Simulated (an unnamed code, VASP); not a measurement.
## AlZnNO (ZnO/AlN(10-10) interface): VASP beside the unnamed code

Wanted: the spread between two codes on one cell, functional and k mesh. Of the first pair: The structure shown is the start of the unnamed-code relaxation below; VASP solves that cell, so the two are compared at the walk's first step.

Calculated with the unnamed code; plane waves, with VASP 6.6.1 beside it; PBE.

### 1. Starting point

The cell holds 40 atoms: 10 Zn, 10 O, 10 Al and 10 N. Cell: a = 3.112 Å, b = 4.982 Å, c = 28.673 Å, α = 90.0°, β = 90.0°, γ = 90.0°. The structure's axis is c.

Coordinates:

```xyz
40
Lattice="3.1120 0.0000 0.0000 0.0000 4.9820 0.0000 0.0000 0.0000 28.6729" Properties=species:S:1:pos:R:3 pbc="T T T"
Zn    0.0000    4.9404    0.0000
Zn    1.5560    2.4494    1.0853
Zn    1.5560    4.9404    3.0121
Zn    0.0000    2.4494    4.0974
Zn    0.0000    4.9404    6.0243
Zn    1.5560    2.4494    7.1096
Zn    1.5560    4.9404    9.0364
Zn    0.0000    2.4494   10.1217
Zn    0.0000    4.9404   12.0485
Zn    1.5560    2.4494   13.1338
O     0.0000    1.9447   28.6491
O     1.5560    4.4357    1.1092
O     1.5560    1.9447    2.9883
O     0.0000    4.4357    4.1213
O     0.0000    1.9447    6.0004
O     1.5560    4.4357    7.1334
O     1.5560    1.9447    9.0125
O     0.0000    4.4357   10.1456
O     0.0000    1.9447   12.0246
O     1.5560    4.4357   13.1577
Al    1.5560    4.9801   14.9688
Al    0.0000    2.4891   15.8789
Al    0.0000    4.9801   17.6903
Al    1.5560    2.4891   18.6005
Al    1.5560    4.9801   20.4119
Al    0.0000    2.4891   21.3220
Al    0.0000    4.9801   23.1334
Al    1.5560    2.4891   24.0435
Al    1.5560    4.9801   25.8549
Al    0.0000    2.4891   26.7650
N     1.5560    1.9050   14.9652
N     0.0000    4.3960   15.8825
N     0.0000    1.9050   17.6868
N     1.5560    4.3960   18.6040
N     1.5560    1.9050   20.4083
N     0.0000    4.3960   21.3256
N     0.0000    1.9050   23.1298
N     1.5560    4.3960   24.0471
N     1.5560    1.9050   25.8513
N     0.0000    4.3960   26.7686
```

### 2. The unnamed code: relaxation, PBE

The unnamed code runs on its default PAW (the set named soft_2) files.

The two programs are compared at the cell with which this relaxation starts, whose forces are those of its first step.

Contents of input.yaml:

```yaml
crystal:
  lattice:
    - [3.112, 0.0, 0.0]
    - [0.0, 4.982, 0.0]
    - [0.0, 0.0, 28.6729451683]
  atoms:
    - { symbol: Zn, position: [0.0, 0.991651578, 0.0] }
    - { symbol: O, position: [0.0, 0.390348422, -0.0008323743] }
    - { symbol: Zn, position: [0.5, 0.491651578, 0.0378513795] }
    - { symbol: O, position: [0.5, 0.890348422, 0.0386837537] }
    - { symbol: Zn, position: [0.5, 0.991651578, 0.1050511389] }
    - { symbol: O, position: [0.5, 0.390348422, 0.1042187647] }
    - { symbol: Zn, position: [0.0, 0.491651578, 0.1429025184] }
    - { symbol: O, position: [0.0, 0.890348422, 0.1437348927] }
    - { symbol: Zn, position: [0.0, 0.991651578, 0.2101022779] }
    - { symbol: O, position: [0.0, 0.390348422, 0.2092699036] }
    - { symbol: Zn, position: [0.5, 0.491651578, 0.2479536574] }
    - { symbol: O, position: [0.5, 0.890348422, 0.2487860316] }
    - { symbol: Zn, position: [0.5, 0.991651578, 0.3151534168] }
    - { symbol: O, position: [0.5, 0.390348422, 0.3143210426] }
    - { symbol: Zn, position: [0.0, 0.491651578, 0.3530047963] }
    - { symbol: O, position: [0.0, 0.890348422, 0.3538371706] }
    - { symbol: Zn, position: [0.0, 0.991651578, 0.4202045558] }
    - { symbol: O, position: [0.0, 0.390348422, 0.4193721815] }
    - { symbol: Zn, position: [0.5, 0.491651578, 0.4580559353] }
    - { symbol: O, position: [0.5, 0.890348422, 0.4588883095] }
    - { symbol: Al, position: [0.5, 0.999618048, 0.5220541664] }
    - { symbol: "N", position: [0.5, 0.382381952, 0.521928984] }
    - { symbol: Al, position: [0.0, 0.499618048, 0.5537950803] }
    - { symbol: "N", position: [0.0, 0.882381952, 0.5539202627] }
    - { symbol: Al, position: [0.0, 0.999618048, 0.6169700803] }
    - { symbol: "N", position: [0.0, 0.382381952, 0.6168448979] }
    - { symbol: Al, position: [0.5, 0.499618048, 0.6487109941] }
    - { symbol: "N", position: [0.5, 0.882381952, 0.6488361766] }
    - { symbol: Al, position: [0.5, 0.999618048, 0.7118859942] }
    - { symbol: "N", position: [0.5, 0.382381952, 0.7117608117] }
    - { symbol: Al, position: [0.0, 0.499618048, 0.743626908] }
    - { symbol: "N", position: [0.0, 0.882381952, 0.7437520904] }
    - { symbol: Al, position: [0.0, 0.999618048, 0.806801908] }
    - { symbol: "N", position: [0.0, 0.382381952, 0.8066767256] }
    - { symbol: Al, position: [0.5, 0.499618048, 0.8385428219] }
    - { symbol: "N", position: [0.5, 0.882381952, 0.8386680043] }
    - { symbol: Al, position: [0.5, 0.999618048, 0.9017178219] }
    - { symbol: "N", position: [0.5, 0.382381952, 0.9015926395] }
    - { symbol: Al, position: [0.0, 0.499618048, 0.9334587357] }
    - { symbol: "N", position: [0.0, 0.882381952, 0.9335839182] }
hamiltonian:
  xc: pbe
kpoints:
  mp_grid: { grid: [10, 6, 1] }
scf:
  occupations: { method: fermi_dirac, width: 0.01 }
  convergence: { dr2_threshold: 1.0e-09 }
output:
  eigenvalues: true
  write_potential: true
  write_density: true
  volumetric_format: npy
  elf: true
relax:
  cell: { fix: [a, b, alpha, beta, gamma] }
  f_tol: 0.01
  max_steps: 40
checkpoint:
  write: pbe.run
  compress: false
  write_wavefunctions: false
```

Command:

```bash
> dft run input.yaml --threads 8 --pin off --max-ram 16384MiB --backend cpu --events-out ev --progress --plain --runs-dir out
```

Numbers of over 12 decimals in the logs are rounded to 6 here.

The program printed:

```text
Engine: dft, aarch64-unknown-linux-gnu
Pseudopotentials: kind: paw
Pseudopotential: Zn, paw, valence charge 12, recommended cutoff 420 eV (normal), Zn.paw
Pseudopotential: O, paw, valence charge 6, recommended cutoff 420 eV (normal), O.paw
Pseudopotential: Al, paw, valence charge 3, recommended cutoff 420 eV (normal), Al.paw
Pseudopotential: N, paw, valence charge 5, recommended cutoff 420 eV (normal), N.paw
Functional definition: PBE
  parameter kappa = 0.804
  parameter beta = 0.066725
  exchange = pbe_x(kappa = kappa, mu = beta*pi^2/3)
  correlation = pbe_c(beta = beta)
Crystal: 40 atoms, lattice volume = 444.545 Å³
Basis set: ecut = 420 eV, 8717 PW (Γ), exchange–correlation on 48×72×384 points (8 copies of the dense FFT grid, shifted against one another)
Bands: 170, of which v1, the nominal top of the filled ones, is band 130 counted from 1 (129 counted from 0)
Symmetry: 2 space group operations
Space group: Pm (ITA 6), of the structure as read, at distance tolerance 7.6e-5 Å
k-points: 24 of 60 (time reversal used)
Non-local potential: Zn, projectors of the file, l = 0: 2, l = 1: 2, l = 2: 3, l = 3: 1
Non-local potential: O, projectors of the file, l = 0: 2, l = 1: 2, l = 2: 1
Non-local potential: Al, projectors of the file, l = 0: 2, l = 1: 2, l = 2: 1
Non-local potential: N, projectors of the file, l = 0: 2, l = 1: 2, l = 2: 1
PAW form: soft (Blöchl's): semilocal exchange-correlation on the pseudo side does not see the compensation charge
PAW one-centre angular grid: Zn, 590 points (default); XC on 64 Gauss nodes
PAW one-centre angular grid: O, 110 points (default); XC on 64 Gauss nodes
PAW one-centre angular grid: Al, 110 points (default); XC on 64 Gauss nodes
PAW one-centre angular grid: N, 110 points (default); XC on 64 Gauss nodes
Initial density: superposition of atomic densities (neutral atoms: chi_scale 0, normalization atom), corrected by the library's trained network
Initial wavefunctions: pseudopotential atomic-orbital guess
Functional: x = pbe(κ = 0.804, μ = 0.219515), c = pbe(β = 0.066725)
SCF iter   1: F=—  HF=-48110.282344 eV  |F-HF|=—  |Δ(HF+E_count)|=         —  Δρ=1.22e-3  dr2=1.11e-2  ethr=1.77e-3  ⟨swp⟩=6.0  Hψ=17562  notcnv=0  defer=278
preconditioner: auto → Resta (q_TF=auto, 2.495 Å⁻¹)  ε∞=5.9  [insulator: Δε(μ)=1.250 eV  Ē_g=12.889 eV  σ=0.010 eV  W_gap=1.00  n_scr=114 (ndim 8)  ℏωp=28.4 eV  f_vac=0.005  D(μ)=0.00/eV (n_scr^D=0)  ε∞_Penn≈5.9]
SCF iter   2: F=—  HF=-48110.284341 eV  |F-HF|=—  |Δ(HF+E_count)|=   2.00e-3  Δρ=7.24e-4  dr2=6.74e-3  ethr=4.28e-6  ⟨swp⟩=2.1  Hψ=7967  notcnv=0  defer=824
SCF iter   3: F=—  HF=-48110.284535 eV  |F-HF|=—  |Δ(HF+E_count)|=   1.94e-4  Δρ=3.19e-4  dr2=2.41e-3  ethr=2.59e-6  ⟨swp⟩=2.7  Hψ=5743  notcnv=0  defer=824
SCF iter   4: F=—  HF=-48110.284198 eV  |F-HF|=—  |Δ(HF+E_count)|=   3.37e-4  Δρ=1.74e-4  dr2=1.18e-3  ethr=9.27e-7  ⟨swp⟩=2.5  Hψ=5473  notcnv=0  defer=824
SCF iter   5: F=—  HF=-48110.284130 eV  |F-HF|=—  |Δ(HF+E_count)|=   6.76e-5  Δρ=2.55e-4  dr2=4.97e-4  ethr=4.54e-7  ⟨swp⟩=2.0  Hψ=6029  notcnv=0  defer=824
SCF iter   6: F=—  HF=-48110.284002 eV  |F-HF|=—  |Δ(HF+E_count)|=   1.28e-4  Δρ=1.11e-4  dr2=1.78e-4  ethr=1.91e-7  ⟨swp⟩=2.0  Hψ=5885  notcnv=0  defer=824
SCF iter   7: F=—  HF=-48110.283969 eV  |F-HF|=—  |Δ(HF+E_count)|=   3.28e-5  Δρ=3.65e-5  dr2=3.94e-5  ethr=6.84e-8  ⟨swp⟩=2.6  Hψ=5494  notcnv=0  defer=824
SCF iter   8: F=—  HF=-48110.282749 eV  |F-HF|=—  |Δ(HF+E_count)|=   1.22e-3  Δρ=2.59e-5  dr2=7.46e-6  ethr=1.52e-8  ⟨swp⟩=2.0  Hψ=6133  notcnv=0  defer=824
SCF iter   9: F=—  HF=-48110.283058 eV  |F-HF|=—  |Δ(HF+E_count)|=   3.09e-4  Δρ=1.75e-5  dr2=1.54e-6  ethr=2.87e-9  ⟨swp⟩=2.0  Hψ=6612  notcnv=0  defer=824
SCF iter  10: F=—  HF=-48110.283057 eV  |F-HF|=—  |Δ(HF+E_count)|=   5.10e-7  Δρ=6.81e-6  dr2=3.62e-7  ethr=5.92e-10  ⟨swp⟩=2.0  Hψ=5932  notcnv=0  defer=824
SCF iter  11: F=—  HF=-48110.283057 eV  |F-HF|=—  |Δ(HF+E_count)|=   7.36e-8  Δρ=2.59e-6  dr2=7.84e-8  ethr=1.39e-10  ⟨swp⟩=2.0  Hψ=5880  notcnv=0  defer=824
SCF iter  12: F=—  HF=-48110.283057 eV  |F-HF|=—  |Δ(HF+E_count)|=   7.14e-9  Δρ=6.62e-7  dr2=6.56e-9  ethr=3.02e-11  ⟨swp⟩=2.3  Hψ=5189  notcnv=0  defer=824
SCF iter  13: F=-48110.283057 eV  HF=-48110.283057 eV  |F-HF|=6.98e-10  |Δ(HF+E_count)|=  3.13e-10  Δρ=3.35e-7  dr2=6.94e-10  ethr=1.00e-12  ⟨swp⟩=13.5  Hψ=29645  notcnv=0
SCF 1 converged in 13 iterations: F = -48110.283057 eV  dr2 = 6.94e-10
  greatest PAW one-centre occupation: 0.987 electrons in one spin orbital (limit 2), on the Zn atom at site 2 (counted from 0), in its partial waves of l = 2
relax step   1: F+E_penalty+E_count = -48110.28305703 eV  Δ(F+E_penalty+E_count) = +0.000e0 eV  max|allowed force component| = 1.353e0 eV/Å  Δτ_max = 0.0000 Å  P = +3.796 GPa  Ω = 444.545 Å³  fix = [a, b, alpha, beta, gamma]  reactions: a +5.916, b +6.462 GPa; alpha +0.073 GPa/rad  (13 SCF iters, accepted)
[...]
k-point 1: bands = [... 126 lower, 7.1152, 7.1748, 7.2056, 7.2479, 9.0176, 9.7472, 10.6081, 11.5216, ... 36 higher]
  k-point 2: bands = [... 126 lower, 6.9385, 7.0389, 7.0971, 7.1473, 9.9653, 10.4823, 11.1548, 11.7793, ... 36 higher]
  k-point 23: bands = [... 126 lower, 6.4403, 6.4403, 6.7693, 6.7693, 12.6555, 12.6555, 12.8172, 12.8172, ... 36 higher]
--- Relaxed structure (5 steps of the walk, 5 accepted, 1 SCFs on fresh bases) ---
  F+E_penalty+E_count = -48110.53815638 eV   max|allowed force component| = 3.081e-3 eV/Å   (the final SCF, on the basis selected at the relaxed cell)
  cell:  # Å, volume = 443.5098 Å³
    - [3.112, 0.0, 0.0]
    - [0.0, 4.982, 0]
    - [0.0, 0, 28.606181]
  atoms:
    - { symbol: Zn, position: [0.0, 0.989046, -0.0024813] }
    - { symbol: O, position: [0.0, 0.399429, -0.00405719] }
    - { symbol: Zn, position: [0.5, 0.502579, 0.036222] }
    - { symbol: O, position: [0.5, 0.901461, 0.038395] }
    - { symbol: Zn, position: [0.5, 1.001721, 0.104472] }
    - { symbol: O, position: [0.5, 0.401223, 0.102523] }
    - { symbol: Zn, position: [0.0, 0.502657, 0.141601] }
    - { symbol: O, position: [0.0, 0.901188, 0.143353] }
    - { symbol: Zn, position: [0.0, 1.002564, 0.209797] }
    - { symbol: O, position: [0.0, 0.401346, 0.208145] }
    - { symbol: Zn, position: [0.5, 0.502565, 0.246988] }
    - { symbol: O, position: [0.5, 0.901347, 0.248640] }
    - { symbol: Zn, position: [0.5, 1.002662, 0.315184] }
    - { symbol: O, position: [0.5, 0.401192, 0.313432] }
    - { symbol: Zn, position: [0.0, 0.501728, 0.352313] }
    - { symbol: O, position: [0.0, 0.901230, 0.354262] }
    - { symbol: Zn, position: [0.0, 1.002594, 0.420562] }
    - { symbol: O, position: [0.0, 0.401477, 0.418390] }
    - { symbol: Zn, position: [0.5, 0.489065, 0.459265] }
    - { symbol: O, position: [0.5, 0.899446, 0.460842] }
    - { symbol: Al, position: [0.5, 0.995238, 0.522828] }
    - { symbol: N, position: [0.5, 0.369980, 0.524437] }
    - { symbol: Al, position: [0.0, 0.490153, 0.554425] }
    - { symbol: N, position: [0.0, 0.872017, 0.553451] }
    - { symbol: Al, position: [0.0, 0.990642, 0.617148] }
    - { symbol: N, position: [0.0, 0.372911, 0.617748] }
    - { symbol: Al, position: [0.5, 0.489890, 0.649406] }
    - { symbol: N, position: [0.5, 0.872843, 0.648987] }
    - { symbol: Al, position: [0.5, 0.990203, 0.712299] }
    - { symbol: N, position: [0.5, 0.372902, 0.712621] }
    - { symbol: Al, position: [0.0, 0.490202, 0.744484] }
    - { symbol: N, position: [0.0, 0.872901, 0.744163] }
    - { symbol: Al, position: [0.0, 0.989884, 0.807378] }
    - { symbol: N, position: [0.0, 0.372837, 0.807797] }
    - { symbol: Al, position: [0.5, 0.490635, 0.839635] }
    - { symbol: N, position: [0.5, 0.872903, 0.839036] }
    - { symbol: Al, position: [0.5, 0.990143, 0.902359] }
    - { symbol: N, position: [0.5, 0.372006, 0.903333] }
    - { symbol: Al, position: [0.0, 0.495225, 0.933957] }
    - { symbol: N, position: [0.0, 0.869967, 0.932347] }
```

The job ended after 10 min (8 threads of Arm Neoverse N1, shared host; peak memory 3.7 GiB).

In the SCF lines HF is the Harris–Foulkes energy and dr2 the Hartree energy of the density residual, in eV; the loop may stop once dr2 is under the threshold and the program's other checks hold. Hψ counts applications of the Hamiltonian.

### 3. VASP: single point, PBE, start cell, pair 1

The same cell, functional, mesh and smearing now go to VASP, with its own data sets.

Lines of VASP's logs that name or quote its potential files are left out.

Contents of INCAR:

```
SYSTEM = AlZnNO
PREC = Accurate
ENCUT = 520
EDIFF = 1E-06
NELM = 120
ISMEAR = -1
SIGMA = 0.01
LREAL = Auto
ALGO = Normal
GGA = PE
NBANDS = 160
LORBIT = 11
LWAVE = .FALSE.
LCHARG = .FALSE.
ISIF = 2
LASPH = .TRUE.
GGA_COMPAT = .FALSE.
EFERMI = MIDGAP
KPAR = 4
```

Contents of POSCAR:

```
AlZnNO
1.0
    3.1120000000      0.0000000000      0.0000000000
    0.0000000000      4.9820000000      0.0000000000
    0.0000000000      0.0000000000     28.6729450000
Zn O Al N
10 10 10 10
Direct
    0.0000000000      0.9916515456      0.0000000000
    0.5000000000      0.4916515456      0.0378513962
    0.5000000000      0.9916515456      0.1050511554
    0.0000000000      0.4916515456      0.1429025166
    0.0000000000      0.9916515456      0.2101022759
    0.5000000000      0.4916515456      0.2479536720
    0.5000000000      0.9916515456      0.3151534312
    0.0000000000      0.4916515456      0.3530047925
    0.0000000000      0.9916515456      0.4202045517
    0.5000000000      0.4916515456      0.4580559479
    0.0000000000      0.3903484544      0.9991676125
    0.5000000000      0.8903484544      0.0386837487
    0.5000000000      0.3903484544      0.1042187679
    0.0000000000      0.8903484544      0.1437349041
    0.0000000000      0.3903484544      0.2092698884
    0.5000000000      0.8903484544      0.2487860246
    0.5000000000      0.3903484544      0.3143210438
    0.0000000000      0.8903484544      0.3538371800
    0.0000000000      0.3903484544      0.4193721991
    0.5000000000      0.8903484544      0.4588883005
    0.5000000000      0.9996180249      0.5220541524
    0.0000000000      0.4996180249      0.5537950845
    0.0000000000      0.9996180249      0.6169700741
    0.5000000000      0.4996180249      0.6487110061
    0.5000000000      0.9996180249      0.7118859957
    0.0000000000      0.4996180249      0.7436269278
    0.0000000000      0.9996180249      0.8068019173
    0.5000000000      0.4996180249      0.8385428145
    0.5000000000      0.9996180249      0.9017178389
    0.0000000000      0.4996180249      0.9334587361
    0.5000000000      0.3823819751      0.5219289822
    0.0000000000      0.8823819751      0.5539202548
    0.0000000000      0.3823819751      0.6168449038
    0.5000000000      0.8823819751      0.6488361764
    0.5000000000      0.3823819751      0.7117608254
    0.0000000000      0.8823819751      0.7437520980
    0.0000000000      0.3823819751      0.8066767470
    0.5000000000      0.8823819751      0.8386680196
    0.5000000000      0.3823819751      0.9015926338
    0.0000000000      0.8823819751      0.9335839064
```

Contents of KPOINTS:

```
Automatic mesh
0
Gamma
10 6 1
0 0 0
```

The projector-augmented-wave data sets are Zn, O, Al and N (PBE family, release 64).

Command:

```bash
> mpirun -np 4 vasp_std
```

The program printed:

```text
[banner, memory and clock lines left out]
running    4 mpi-ranks, on    1 nodes
[...]
LDA part: xc-table for (Slater+PW92), standard interpolation
 POSCAR, INCAR and KPOINTS ok, starting setup
[...]
entering main loop
       N       E                     dE             d eps       ncg     rms          rms(c)
DAV:   1     0.312056896293E+04    0.31206E+04   -0.11236E+05  7680   0.198E+03
DAV:   2     0.449339750791E+03   -0.26712E+04   -0.25186E+04  7696   0.537E+02
DAV:   3    -0.205942905730E+03   -0.65528E+03   -0.62189E+03  8224   0.232E+02
DAV:   4    -0.276049769816E+03   -0.70107E+02   -0.69177E+02  8944   0.820E+01
[...]
DAV:  16    -0.237420432447E+03    0.26146E-07   -0.15240E-04 10448   0.584E-02    0.184E-02
DAV:  17    -0.237420436534E+03   -0.40875E-05   -0.25108E-05  8720   0.405E-02    0.142E-02
DAV:  18    -0.237420435760E+03    0.77473E-06   -0.40625E-06  8392   0.266E-02
   1 F= -.23742044E+03 E0= -.23742044E+03  d E =0.000000E+00
```

Hardware: 4 MPI ranks of AMD EPYC 7R43 (Zen 3), shared host.

Parts of OUTCAR (step 3):

```text
  Total       17.5993589     19.2235910     -1.4043239      0.0000000     -0.2134407      0.0000000
  in kB       63.4295771     69.2834469     -5.0613020      0.0000000     -0.7692582      0.0000000
  external PRESSURE =      42.5505740 kB  Pullay stress =       0.0000000 kB

 POSITION                                       TOTAL-FORCE (eV/Angst)
 -----------------------------------------------------------------------------------
      0.00000      4.94041      0.00000         0.000000     -0.394103     -0.413816
      1.55600      2.44941      1.08531         0.000000      0.170543      0.199454
      1.55600      4.94041      3.01213         0.000000     -0.068100     -0.054778
      0.00000      2.44941      4.09744         0.000000      0.009089      0.031124
      0.00000      4.94041      6.02425         0.000000     -0.015858     -0.020650
      1.55600      2.44941      7.10956         0.000000     -0.018151      0.012655
      1.55600      4.94041      9.03638         0.000000      0.014077     -0.043380
      0.00000      2.44941     10.12169         0.000000     -0.081765      0.054834
      0.00000      4.94041     12.04850         0.000000      0.207407     -0.299188
      1.55600      2.44941     13.13381         0.000000     -0.288396     -0.254149
      0.00000      1.94472     28.64908         0.000000      0.614549     -1.431285
      1.55600      4.43572      1.10918         0.000000      0.051293      0.349433
      1.55600      1.94472      2.98826         0.000000      0.025650     -0.102801
      0.00000      4.43572      4.12130         0.000000      0.009284      0.050129
[...]
-----------------------------------------------------------------------------------
    total drift:                                0.000000      0.024587     -0.002247

  FREE ENERGIE OF THE ION-ELECTRON SYSTEM (eV)
  ---------------------------------------------------
  free  energy   TOTEN  =      -237.4204357596 eV

  energy  without entropy=     -237.4204357596  energy(sigma->0) =     -237.42043576

[... 3 further parts left out ...]
[key lines of the parts left out:]
E-fermi :   4.3279
```

The run ends at a pressure of 4.26 GPa, with forces up to 1.6 eV/Å.

### 4. Side by side

Known differences besides the potentials themselves: the cutoff is 420 eV in the unnamed code and 520 eV in VASP (PREC = Accurate, projectors in real space). Total energies have different zeros and are not compared.

Forces on 7 of the 40 atoms, those with the largest forces and the largest differences (eV/Å; atoms numbered as in POSCAR):

```csv
atom,"unnamed code x, y, z","VASP x, y, z"
Zn1,"0.000, -0.379, -0.384","0.000, -0.394, -0.414"
O11,"0.000, 0.587, -1.353","0.000, 0.615, -1.431"
O20,"0.000, 0.555, 0.883","0.000, 0.578, 0.956"
Al29,"0.000, -0.274, 0.551","0.000, -0.271, 0.557"
Al30,"0.000, 0.320, 0.731","0.000, 0.322, 0.722"
N31,"0.000, -0.604, 1.072","0.000, -0.626, 1.146"
N40,"0.000, -0.442, -0.389","0.000, -0.457, -0.444"
```

The forces differ by 15 meV/Å r.m.s., which is 5.7 % of the r.m.s. force of 0.271 eV/Å (both taken over all components).

### 5. The unnamed code: relaxation, PBE

This run makes the geometry at which the two programs are then compared. The cell compared in this pair holds 443.51 Å³, against 444.54 Å³ for the pair before.

The structure compared here is the end of the unnamed-code relaxation.

This is the run of step 2 again, met here at its other cell.

(Part 1 of 2 ends here.)

[Lines on the potential files, build, host, timing and source positions are cut from VASP's logs without a mark.]

[Logs are printed without paths, hosts, clocks, repeated set-up lines and the standing remarks that a program may print on its own settings, such as how far it seeks lower states.]

[Hosts, paths, dates, database ids (printed as entryN), source tags and the programs' standing remarks are cut or masked in the printed files.]

[VASP runs that did not converge can be left out without a line of their own.]
